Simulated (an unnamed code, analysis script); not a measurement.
# Stoner picture of Ni3Sb

Is Ni3Sb magnetic, nearly magnetic or plainly paramagnetic? E(M) and M(B) tell.

Program: the unnamed code. Level of theory: PBE, PAW set soft_1. Results are calculated unless marked as measured.

## 1. The structure

Symmetry: Pm-3m, No. 221, cubic system. Conventional cell: a = 3.691 Å, b = 3.691 Å, c = 3.691 Å, α = 90.00°, β = 90.00°, γ = 90.00°. Nearest to Ni lie 4 Sb at 2.61 Å and 8 Ni at 2.61 Å. Nearest to Sb lie 12 Ni at 2.61 Å. Farther neighbours are not listed.

Coordinates:

```cif
data_structure
_symmetry_space_group_name_H-M 'P 1'
_symmetry_Int_Tables_number 1
_cell_length_a 3.6915
_cell_length_b 3.6915
_cell_length_c 3.6915
_cell_angle_alpha 90.000
_cell_angle_beta 90.000
_cell_angle_gamma 90.000
_cell_volume 50.30
loop_
_atom_site_label
_atom_site_type_symbol
_atom_site_fract_x
_atom_site_fract_y
_atom_site_fract_z
_atom_site_occupancy
Ni1 Ni 0.00000 0.50000 0.50000 1
Ni2 Ni 0.50000 0.00000 0.50000 1
Ni3 Ni 0.50000 0.50000 0.00000 1
Sb4 Sb 0.00000 0.00000 0.00000 1
```

The cell comes from the Materials Project, a database of computed structures, and the real compound, where it exists, may take another one.

The cell of this run holds 4 atoms, 3 of them with a starting moment; values «a cell» refer to the cell of the run in question.

## 2. Starting state

First a free collinear run, to see which state the typed moments lead to.

The input, input.yaml:

```yaml
crystal:
  lattice:
    - [3.6914833467, 0.0, 0.0]
    - [0.0, 3.6914833467, 0.0]
    - [0.0, 0.0, 3.6914833467]
  atoms:
    - { symbol: Ni, position: [0.0, 0.5, 0.5], spin: 1.0 }
    - { symbol: Ni, position: [0.5, 0.0, 0.5], spin: 1.0 }
    - { symbol: Ni, position: [0.5, 0.5, 0.0], spin: 1.0 }
    - { symbol: Sb, position: [0.0, 0.0, 0.0] }
magnetization:
  spin_polarized: true
kpoints:
  mp_grid: { grid: [6, 6, 6] }
hamiltonian:
  xc: pbe
  pseudopotentials: { kind: paw, paw: { folder: soft_1 } }
scf:
  occupations: { method: fermi_dirac, width: 0.1 }
  max_iter: 120
  convergence: { dr2_threshold: 1.0e-08 }
  lower_state_search: "off"
```

Started as:

```console
$ dft run input.yaml --threads 2 --pin off --max-ram 5120MiB --backend cpu --events-out ev --progress --plain --runs-dir out
```

Numbers of over 12 decimals in the logs are rounded to 6 here.

Output:

```text
Engine: dft, aarch64-unknown-linux-gnu
Pseudopotentials: kind: paw
Pseudopotential: Ni, paw, valence charge 18, recommended cutoff 420 eV (normal), soft_1/Ni.paw
Pseudopotential: Sb, paw, valence charge 15, recommended cutoff 420 eV (normal), soft_1/Sb.paw
Functional definition: PBE
  parameter kappa = 0.804
  parameter beta = 0.066725
  exchange = pbe_x(kappa = kappa, mu = beta*pi^2/3)
  correlation = pbe_c(beta = beta)
Crystal: 4 atoms, lattice volume = 50.304 Å³
Basis set: ecut = 420 eV, 1021 PW (Γ)
Bands: 44, of which v1, the nominal top of the filled ones, is band 35 counted from 1 (34 counted from 0)
Symmetry: 48 space group operations
Space group: Pm-3m (ITA 221), of the structure as read, at distance tolerance 3.7e-5 Å
Magnetic group: BNS 221.92 (UNI 1594), of the structure as read, at distance tolerance 3.7e-5 Å
k-points: 20 of 216
Non-local potential: Ni, projectors of the file, l = 0: 3, l = 1: 2, l = 2: 3, l = 3: 1
Non-local potential: Sb, projectors of the file, l = 0: 2, l = 1: 2, l = 2: 2, l = 3: 1
PAW form: soft (Blöchl's): semilocal exchange-correlation on the pseudo side does not see the compensation charge
PAW one-centre angular grid: Ni, 590 points (default); XC on 64 Gauss nodes
PAW one-centre angular grid: Sb, 590 points (default); XC on 64 Gauss nodes
Initial density: superposition of atomic densities (chi_scale 0.1, normalization cell)
Starting moments: Σ|m| = 3 μB on 3 of 4 sites
Initial wavefunctions: pseudopotential atomic-orbital guess
Functional: x = pbe(κ = 0.804, μ = 0.219515), c = pbe(β = 0.066725)
SCF iter   1: F=—  HF=-24005.632805 eV  |F-HF|=—  |Δ(HF+E_count)|=         —  Δρ=1.46e-1 (↑2.91e-2 ↓1.46e-1)  dr2=9.18e0  dr2_m=2.88e0  M=0.664 μB ∫|m|=0.869 μB  β_m=0.30  ethr=3.10e-3  ⟨swp⟩=7.1  Hψ=7096  notcnv=0  defer=3
preconditioner: auto → Kerker (q_TF=auto, 2.876 Å⁻¹)  [metal: Δε(μ)=0.057 eV  Ē_g=15.411 eV  σ=0.100 eV  W_gap=0.14  n_scr=18 (ndim 8)  ℏωp=35.1 eV  f_vac=0.000  D(μ)=1.39/eV (n_scr^D=6)]
spin=Collinear: Kerker preconditioning applied to the charge; magnetization (m = ρ↑ − ρ↓) channel mixes plain (no charge-response kernel on spin).
SCF iter   2: F=—  HF=-24004.599846 eV  |F-HF|=—  |Δ(HF+E_count)|=    1.03e0  Δρ=5.80e-2 (↑5.80e-2 ↓5.08e-2)  dr2=1.16e0  dr2_m=1.21e0  M=0.785 μB ∫|m|=0.963 μB  β_m=0.30  ethr=3.10e-3  ⟨swp⟩=3.1  Hψ=3260  notcnv=0  defer=100
SCF iter   3: F=—  HF=-24004.437337 eV  |F-HF|=—  |Δ(HF+E_count)|=   1.63e-1  Δρ=4.73e-2 (↑3.94e-2 ↓4.73e-2)  dr2=8.74e-1  dr2_m=7.85e-1  M=0.677 μB ∫|m|=0.842 μB  β_m=0.30  ethr=1.68e-3  ⟨swp⟩=2.1  Hψ=2236  notcnv=0  defer=99
SCF iter   4: F=—  HF=-24004.212934 eV  |F-HF|=—  |Δ(HF+E_count)|=   2.24e-1  Δρ=3.77e-2 (↑3.77e-2 ↓1.90e-2)  dr2=1.40e-1  dr2_m=3.64e-1  M=0.712 μB ∫|m|=0.861 μB  β_m=0.30  ethr=1.27e-3  ⟨swp⟩=3.0  Hψ=2885  notcnv=0  defer=99
SCF iter   5: F=—  HF=-24004.222836 eV  |F-HF|=—  |Δ(HF+E_count)|=   9.90e-3  Δρ=2.95e-2 (↑2.95e-2 ↓1.92e-2)  dr2=4.43e-2  dr2_m=2.71e-1  M=0.617 μB ∫|m|=0.761 μB  β_m=0.30  ethr=2.02e-4  ⟨swp⟩=2.0  Hψ=2261  notcnv=0  defer=99
SCF iter   6: F=—  HF=-24004.223473 eV  |F-HF|=—  |Δ(HF+E_count)|=   6.37e-4  Δρ=2.21e-2 (↑1.96e-2 ↓2.21e-2)  dr2=2.34e-3  dr2_m=2.00e-1  M=0.539 μB ∫|m|=0.675 μB  β_m=0.30  ethr=6.42e-5  ⟨swp⟩=2.0  Hψ=3318  notcnv=0  defer=99
SCF iter   7: F=—  HF=-24004.234598 eV  |F-HF|=—  |Δ(HF+E_count)|=   1.11e-2  Δρ=2.17e-2 (↑1.43e-2 ↓2.17e-2)  dr2=1.55e-2  dr2_m=1.48e-1  M=0.474 μB ∫|m|=0.599 μB  β_m=0.30  ethr=3.39e-6  ⟨swp⟩=2.5  Hψ=2688  notcnv=0  defer=99
Mixer restart at iter 7: flushing history
spin-set hold released at iteration 7 (site moments contracting): the magnetisation degrees of freedom join the quasi-Newton model from the next iteration; the mixer history was flushed
SCF iter   8: F=—  HF=-24004.245874 eV  |F-HF|=—  |Δ(HF+E_count)|=   1.13e-2  Δρ=1.79e-2 (↑1.28e-2 ↓1.79e-2)  dr2=8.11e-3  dr2_m=1.08e-1  M=0.422 μB ∫|m|=0.536 μB  β_m=0.44  ethr=3.39e-6  ⟨swp⟩=2.0  Hψ=3094  notcnv=0  defer=99
SCF iter   9: F=—  HF=-24004.268537 eV  |F-HF|=—  |Δ(HF+E_count)|=   2.27e-2  Δρ=9.85e-3 (↑4.86e-3 ↓9.85e-3)  dr2=8.30e-3  dr2_m=2.48e-2  M=0.228 μB ∫|m|=0.297 μB  β_m=0.61  ethr=3.39e-6  ⟨swp⟩=2.0  Hψ=3083  notcnv=0  defer=99
SCF iter  10: F=—  HF=-24004.274871 eV  |F-HF|=—  |Δ(HF+E_count)|=   6.33e-3  Δρ=6.32e-3 (↑6.32e-3 ↓3.24e-3)  dr2=2.39e-2  dr2_m=1.27e-3  M=0.070 μB ∫|m|=0.100 μB  β_m=0.66  ethr=3.39e-6  ⟨swp⟩=2.5  Hψ=3600  notcnv=0  defer=99
SCF iter  11: F=—  HF=-24004.275004 eV  |F-HF|=—  |Δ(HF+E_count)|=   1.34e-4  Δρ=3.73e-3 (↑3.73e-3 ↓1.66e-3)  dr2=8.40e-3  dr2_m=5.61e-4  M=0.045 μB ∫|m|=0.064 μB  β_m=0.83  ethr=3.39e-6  ⟨swp⟩=2.4  Hψ=3496  notcnv=0  defer=99
SCF iter  12: F=—  HF=-24004.274355 eV  |F-HF|=—  |Δ(HF+E_count)|=   6.50e-4  Δρ=3.07e-4 (↑3.07e-4 ↓1.27e-4)  dr2=3.79e-5  dr2_m=1.64e-5  M=0.007 μB ∫|m|=0.010 μB  β_m=0.78  ethr=3.39e-6  ⟨swp⟩=2.2  Hψ=2493  notcnv=0  defer=99
SCF iter  13: F=—  HF=-24004.274415 eV  |F-HF|=—  |Δ(HF+E_count)|=   6.05e-5  Δρ=2.17e-4 (↑7.27e-5 ↓2.17e-4)  dr2=1.57e-5  dr2_m=4.55e-6  M=0.004 μB ∫|m|=0.006 μB  β_m=0.89  ethr=5.49e-8  ⟨swp⟩=2.0  Hψ=3072  notcnv=0  defer=99
SCF iter  14: F=—  HF=-24004.274401 eV  |F-HF|=—  |Δ(HF+E_count)|=   1.41e-5  Δρ=1.49e-5 (↑1.18e-5 ↓1.49e-5)  dr2=5.28e-8  dr2_m=6.90e-8  M=0.001 μB ∫|m|=0.001 μB  β_m=0.91  ethr=2.28e-8  ⟨swp⟩=2.2  Hψ=2340  notcnv=0  defer=99
SCF iter  15: F=—  HF=-24004.274409 eV  |F-HF|=—  |Δ(HF+E_count)|=   8.46e-6  Δρ=2.52e-6 (↑2.52e-6 ↓1.82e-6)  dr2=1.26e-8  dr2_m=5.42e-10  M=0.000 μB ∫|m|=0.000 μB  β_m=0.96  ethr=7.65e-11  ⟨swp⟩=2.5  Hψ=3324  notcnv=0  defer=99
SCF iter  16: F=-24004.274409 eV  HF=-24004.274409 eV  |F-HF|=1.55e-9  |Δ(HF+E_count)|=   1.64e-9  Δρ=9.50e-7 (↑8.42e-7 ↓9.50e-7)  dr2=1.75e-9  dr2_m=1.30e-11  M=0.000 μB ∫|m|=0.000 μB  ethr=1.45e-11  ⟨swp⟩=2.9  Hψ=3601  notcnv=0
WARN: the starting moments were not kept: the SCF closed with an absolute magnetisation of 3.2e-6 μB, where they sum to 3 μB in size (3 sites). That is at most 0.1 of that sum. Measured as dr2_m measures the in/out step, that magnetisation stands 3.1e-12 eV from none, at or under the dr2_threshold of 1.0e-8 eV: it is no larger than a step whose dr2_m would equal this threshold. The system may hold no moment; this SCF [...]
SCF 1 converged in 16 iterations: F = -24004.274409 eV  dr2 = 1.75e-9
  greatest PAW one-centre occupation: 1.001 electrons in one spin orbital (limit 2), on the Ni atom at site 2 (counted from 0), in its partial waves of l = 1
SCF converged after 16 iterations
Magnetization: 0.0000 μB (34.5000 up, 34.5000 down)
Absolute magnetization: 0.0000 μB (∫|ρ↑−ρ↓|, with the PAW one-centre terms)
Spin contamination: 0.0000 ħ² per cell (⟨S²⟩ above its minimum at these occupations)
Per-site moments (μB) at R_I (Å): [(5.894155593012616e-7, 1.076738), (5.894155593131935e-7, 1.076738), (5.894155595456216e-7, 1.076738), (3.843823471429977e-7, 1.076738)]
Free energy (F): -24004.274409 eV
Harris-Foulkes:  -24004.274409 eV  (|F-HF|=1.55e-9)
Internal energy: -24004.173915 eV  (E = F + TS)
E sigma→0 (E₀):  -24004.224162 eV
Entropy (-TS):   -0.100494 eV (-25.124 meV/atom)
Fermi energy:    18.802609 eV
--- Per-component energies (eV) ---
  E_band       = -868.274866
  E_kinetic    = 1192.846173
  E_local      = -9804.616465  (includes V_loc(G=0)·N_el)
  E_nonlocal   = 43.008837
  E_hartree    = 5202.519817
  E_xc         = -438.955542
  E_vxc        = -530.153498  (∫ρ·V_xc dr)
  E_paw        = -9525.773186  (= ΣΔE_a)
  E_vpaw       = -2174.399125  (= ΣTr[D̂ρ^β])
  E_aug_tail   = 0.002688  (compensation charges beyond the density's cutoff)
  E_ewald      = -10673.206237
  E_smearing   = -0.100494  (= −TS)
  E_closure    = -0.000000  (closes the sum)
  Σ components = -24004.274409   (vs F -24004.274409, Δ=0.00e0)
```

Wall time 4 s (2 threads of Arm Neoverse V2, shared host); peak memory 0.37 GiB; 7.7 s of CPU time.

The spin moment in the atom's sphere vanishes on all atoms.

Tables count atoms from 1; parts of the log count from 0.

The run ends non-magnetic, with a net moment of 0 μB a cell. The run left the order that was typed.

## 3. Denser mesh

Levels at the Fermi energy are partly filled, so moments and energy differences can hang on the k-mesh, and the state is solved again on a denser one.

Changes to input.yaml since step 2:

```diff
@@ -13,3 +13,3 @@
 kpoints:
-  mp_grid: { grid: [6, 6, 6] }
+  mp_grid: { grid: [11, 11, 11] }
 hamiltonian:
@@ -22 +22,3 @@
   lower_state_search: "off"
+basis:
+  ecutwfc: 420.0
```

Output:

```text
[...]
Crystal: 4 atoms, lattice volume = 50.304 Å³
Basis set: ecut = 420 eV, 1021 PW (Γ)
Bands: 44, of which v1, the nominal top of the filled ones, is band 35 counted from 1 (34 counted from 0)
Symmetry: 48 space group operations
[...]
k-points: 56 of 1331
[...]
Starting moments: Σ|m| = 3 μB on 3 of 4 sites
[...]
Per-site moments (μB) at R_I (Å): [(2.1358484008215544e-6, 1.076738), (2.135848401019176e-6, 1.076738), (2.135848401345502e-6, 1.076738), (6.552960874693977e-7, 1.076738)]
Free energy (F): -24004.266535 eV
[...]
Internal energy: -24004.156004 eV  (E = F + TS)
E sigma→0 (E₀):  -24004.211269 eV
Entropy (-TS):   -0.110531 eV (-27.633 meV/atom)
Fermi energy:    18.811223 eV
[...]
[key lines of the parts left out:]
SCF converged after 16 iterations
Magnetization: 0.0000 μB (34.5000 up, 34.5000 down)
```

Wall time 11 s (2 threads); peak memory 0.46 GiB.

The spin moment in the atom's sphere vanishes on all atoms.

The run ends non-magnetic, with a net moment of 0 μB a cell, against 0 μB on the first mesh.

## 4. Without spin

The state without spin is the zero of E(M).

input.yaml, the sections that differ from step 3:

```yaml
crystal:
  lattice:
    - [3.6914833467, 0.0, 0.0]
    - [0.0, 3.6914833467, 0.0]
    - [0.0, 0.0, 3.6914833467]
  atoms:
    - { symbol: Ni, position: [0.0, 0.5, 0.5] }
    - { symbol: Ni, position: [0.5, 0.0, 0.5] }
    - { symbol: Ni, position: [0.5, 0.5, 0.0] }
    - { symbol: Sb, position: [0.0, 0.0, 0.0] }
scf:
  occupations: { method: fermi_dirac, width: 0.1 }
  max_iter: 120
  convergence: { dr2_threshold: 1.0e-08 }
# kpoints, hamiltonian, basis: as in step 3
# magnetization: removed
```

Started as:

```console
$ dft run input.yaml --threads 1 --pin off --max-ram 2560MiB --backend cpu --events-out ev --progress --plain --runs-dir out
```

Output:

```text
[...]
Crystal: 4 atoms, lattice volume = 50.304 Å³
Basis set: ecut = 420 eV, 1021 PW (Γ)
Bands: 40, of which v1, the nominal top of the filled ones, is band 35 counted from 1 (34 counted from 0)
Symmetry: 48 space group operations
[...]
k-points: 56 of 1331
[...]
SCF iter   1: F=—  HF=-24006.947546 eV  |F-HF|=—  |Δ(HF+E_count)|=         —  Δρ=1.76e-1  dr2=1.43e1  ethr=3.10e-3  ⟨swp⟩=5.7  Hψ=7513  notcnv=0
[...]
SCF iter  10: F=-24004.266535 eV  HF=-24004.266535 eV  |F-HF|=6.14e-9  |Δ(HF+E_count)|=   2.47e-8  Δρ=5.14e-6  dr2=9.70e-9  ethr=1.45e-11  ⟨swp⟩=2.0  Hψ=6924  notcnv=0
SCF 1 converged in 10 iterations: F = -24004.266535 eV  dr2 = 9.70e-9
[...]
SCF converged after 10 iterations
Free energy (F): -24004.266535 eV
[...]
Internal energy: -24004.156004 eV  (E = F + TS)
E sigma→0 (E₀):  -24004.211269 eV
Entropy (-TS):   -0.110531 eV (-27.633 meV/atom)
Fermi energy:    18.811195 eV
[...]
```

Elapsed: 6.4 s, on 1 thread; peak memory 0.41 GiB.

## 5. Without spin, levels printed

Changes to input.yaml since step 4:

```diff
@@ -21 +21,3 @@
   ecutwfc: 420.0
+output:
+  eigenvalues: true
```

Output:

```text
[...]
Crystal: 4 atoms, lattice volume = 50.304 Å³
Basis set: ecut = 420 eV, 1021 PW (Γ)
Bands: 42, of which v1, the nominal top of the filled ones, is band 35 counted from 1 (34 counted from 0)
Symmetry: 48 space group operations
[...]
k-points: 56 of 1331
[...]
--- Band table (eV; the first three rows and the last of 56) ---
  k-point 0: bands = [... 31 lower, 17.9543, 18.1431, 18.4985, 18.4985, 18.4985, 21.6300, 24.1345, 24.1345, ... 3 higher]
  k-point 1: bands = [... 31 lower, 17.9518, 18.1080, 18.4986, 18.5448, 18.5448, 21.8915, 24.1365, 24.4498, ... 3 higher]
  k-point 2: bands = [... 31 lower, 17.9260, 18.0213, 18.4989, 18.8263, 18.8263, 22.2295, 24.1428, 25.4255, ... 3 higher]
  k-point 55: bands = [... 31 lower, 17.3557, 17.8077, 18.2742, 18.2775, 18.2775, 18.8828, 21.8275, 21.8275, ... 3 higher]
[key lines of the parts left out:]
SCF converged after 10 iterations
Free energy (F): -24004.266535 eV
Fermi energy:    18.811193 eV
```

Wall time 7.1 s (1 thread); peak memory 0.41 GiB.

## 6. Total moment fixed at 0.245 μB

Two Fermi levels, one a spin, hold the total moment exactly, which reaches states that a free run would leave.

The input, input.yaml:

```yaml
crystal:
  lattice:
    - [3.6914833467, 0.0, 0.0]
    - [0.0, 3.6914833467, 0.0]
    - [0.0, 0.0, 3.6914833467]
  atoms:
    - { symbol: Ni, position: [0.0, 0.5, 0.5], spin: 0.0816 }
    - { symbol: Ni, position: [0.5, 0.0, 0.5], spin: 0.0817 }
    - { symbol: Ni, position: [0.5, 0.5, 0.0], spin: 0.0817 }
    - { symbol: Sb, position: [0.0, 0.0, 0.0] }
magnetization:
  spin_polarized: true
  initial_magnetization: 0.245
  spin_locking: { lock_magnetization: hard }
kpoints:
  mp_grid: { grid: [11, 11, 11] }
hamiltonian:
  xc: pbe
  pseudopotentials: { kind: paw, paw: { folder: soft_1 } }
scf:
  occupations: { method: fermi_dirac, width: 0.1 }
  max_iter: 120
  convergence: { dr2_threshold: 1.0e-08 }
  lower_state_search: "off"
basis:
  ecutwfc: 420.0
```

Output:

```text
[...]
Crystal: 4 atoms, lattice volume = 50.304 Å³
Basis set: ecut = 420 eV, 1021 PW (Γ)
Bands: 42, of which v1, the nominal top of the filled ones, is band 35 counted from 1 (34 counted from 0)
Symmetry: 16 space group operations
[...]
k-points: 126 of 1331
[...]
Starting moments: Σ|m| = 0.245 μB on 3 of 4 sites
[...]
SCF iter   1: F=—  HF=-24006.101688 eV  |F-HF|=—  |Δ(HF+E_count)|=         —  Δρ=7.22e-2 (↑7.14e-2 ↓7.22e-2)  dr2=9.68e0  dr2_m=3.07e-4  M=0.245 μB ∫|m|=0.245 μB  β_m=0.30  ethr=3.10e-3  ⟨swp⟩=5.6  Hψ=38495  notcnv=0  defer=30
[...]
SCF iter  13: F=-24004.262973 eV  HF=-24004.262973 eV  |F-HF|=1.81e-9  |Δ(HF+E_count)|=   7.14e-9  Δρ=1.33e-6 (↑1.27e-6 ↓1.33e-6)  dr2=2.34e-9  dr2_m=3.89e-12  M=0.245 μB ∫|m|=0.258 μB  ethr=1.45e-11  ⟨swp⟩=2.1  Hψ=30669  notcnv=0
SCF 1 converged in 13 iterations: F = -24004.262973 eV  dr2 = 2.34e-9
[...]
SCF converged after 13 iterations
Stability checked in part: among states of this total moment the steps that led to this state did not find it unstable. No probe was made; neither looks for a lower state of another moment (fixed_total_moment; see scf.lower_state_search)
Magnetization: 0.2450 μB (34.6225 up, 34.3775 down)
Absolute magnetization: 0.2578 μB (∫|ρ↑−ρ↓|, with the PAW one-centre terms)
[...]
Per-site moments (μB) at R_I (Å): [(0.078931, 1.076738), (0.078932, 1.076738), (0.078932, 1.076738), (0.00882941, 1.076738)]
Free energy (F): -24004.262973 eV
[...]
Internal energy: -24004.154467 eV  (E = F + TS)
E sigma→0 (E₀):  -24004.208720 eV
Entropy (-TS):   -0.108506 eV (-27.126 meV/atom)
Fermi energy:    18.808649 (↑ 18.838093, ↓ 18.779205) eV
[...]
```

The job ended after 35 s (1 thread; peak memory 0.6 GiB).

The energy is 3.56 meV from the state without spin, and the largest site carries 0.0789 μB.

## 7. Total moment fixed at 0.491 μB

input.yaml, the sections that differ from step 6:

```yaml
crystal:
  lattice:
    - [3.6914833467, 0.0, 0.0]
    - [0.0, 3.6914833467, 0.0]
    - [0.0, 0.0, 3.6914833467]
  atoms:
    - { symbol: Ni, position: [0.0, 0.5, 0.5], spin: 0.1636 }
    - { symbol: Ni, position: [0.5, 0.0, 0.5], spin: 0.1637 }
    - { symbol: Ni, position: [0.5, 0.5, 0.0], spin: 0.1637 }
    - { symbol: Sb, position: [0.0, 0.0, 0.0] }
magnetization:
  spin_polarized: true
  initial_magnetization: 0.491
  spin_locking: { lock_magnetization: hard }
# kpoints, hamiltonian, scf, basis: as in step 6
```

Output:

```text
[...]
Crystal: 4 atoms, lattice volume = 50.304 Å³
Basis set: ecut = 420 eV, 1021 PW (Γ)
Bands: 42, of which v1, the nominal top of the filled ones, is band 35 counted from 1 (34 counted from 0)
Symmetry: 16 space group operations
[...]
k-points: 126 of 1331
[...]
Starting moments: Σ|m| = 0.491 μB on 3 of 4 sites
[...]
Absolute magnetization: 0.5170 μB (∫|ρ↑−ρ↓|, with the PAW one-centre terms)
[...]
Per-site moments (μB) at R_I (Å): [(0.158517, 1.076738), (0.158518, 1.076738), (0.158518, 1.076738), (0.017264, 1.076738)]
Free energy (F): -24004.251716 eV
[...]
Internal energy: -24004.147864 eV  (E = F + TS)
E sigma→0 (E₀):  -24004.199790 eV
Entropy (-TS):   -0.103852 eV (-25.963 meV/atom)
Fermi energy:    18.801518 (↑ 18.864473, ↓ 18.738562) eV
[...]
[key lines of the parts left out:]
SCF converged after 13 iterations
Magnetization: 0.4910 μB (34.7455 up, 34.2545 down)
```

Run time: 35 s. Hardware: 1 thread; peak memory 0.61 GiB.

The energy is 14.8 meV from the state without spin, and the largest site carries 0.159 μB.

## 8. Total moment fixed at 1.718 μB

input.yaml, the sections that differ from step 7:

```yaml
crystal:
  lattice:
    - [3.6914833467, 0.0, 0.0]
    - [0.0, 3.6914833467, 0.0]
    - [0.0, 0.0, 3.6914833467]
  atoms:
    - { symbol: Ni, position: [0.0, 0.5, 0.5], spin: 0.5726 }
    - { symbol: Ni, position: [0.5, 0.0, 0.5], spin: 0.5727 }
    - { symbol: Ni, position: [0.5, 0.5, 0.0], spin: 0.5727 }
    - { symbol: Sb, position: [0.0, 0.0, 0.0] }
magnetization:
  spin_polarized: true
  initial_magnetization: 1.718
  spin_locking: { lock_magnetization: hard }
# kpoints, hamiltonian, scf, basis: as in step 7
```

Output:

```text
[...]
Crystal: 4 atoms, lattice volume = 50.304 Å³
Basis set: ecut = 420 eV, 1021 PW (Γ)
Bands: 43, of which v1, the nominal top of the filled ones, is band 35 counted from 1 (34 counted from 0)
Symmetry: 16 space group operations
[...]
k-points: 126 of 1331
[...]
Starting moments: Σ|m| = 1.718 μB on 3 of 4 sites
[...]
Absolute magnetization: 1.7822 μB (∫|ρ↑−ρ↓|, with the PAW one-centre terms)
[...]
Per-site moments (μB) at R_I (Å): [(0.548284, 1.076738), (0.548275, 1.076738), (0.548275, 1.076738), (0.064381, 1.076738)]
Free energy (F): -24004.035086 eV
[...]
Internal energy: -24003.943529 eV  (E = F + TS)
E sigma→0 (E₀):  -24003.989308 eV
Entropy (-TS):   -0.091557 eV (-22.889 meV/atom)
Fermi energy:    18.839397 (↑ 19.166075, ↓ 18.512720) eV
[...]
[key lines of the parts left out:]
SCF converged after 13 iterations
Magnetization: 1.7180 μB (35.3590 up, 33.6410 down)
```

Wall time 34 s (1 thread); peak memory 0.61 GiB.

The energy is 231 meV from the state without spin, and the largest site carries 0.548 μB.

(Part 1 of 2 ends here.)

[Logs and program files are shortened in this print: banners, set-up blocks, solver, clock and traceback lines can be left out without a mark of their own.]

[Logs are printed without paths, hosts, clocks, repeated set-up lines and the standing remarks that a program may print on its own settings, such as how far it seeks lower states.]

[Hosts, paths, dates, database ids (printed as entryN), source tags and the programs' standing remarks are cut or masked in the printed files.]
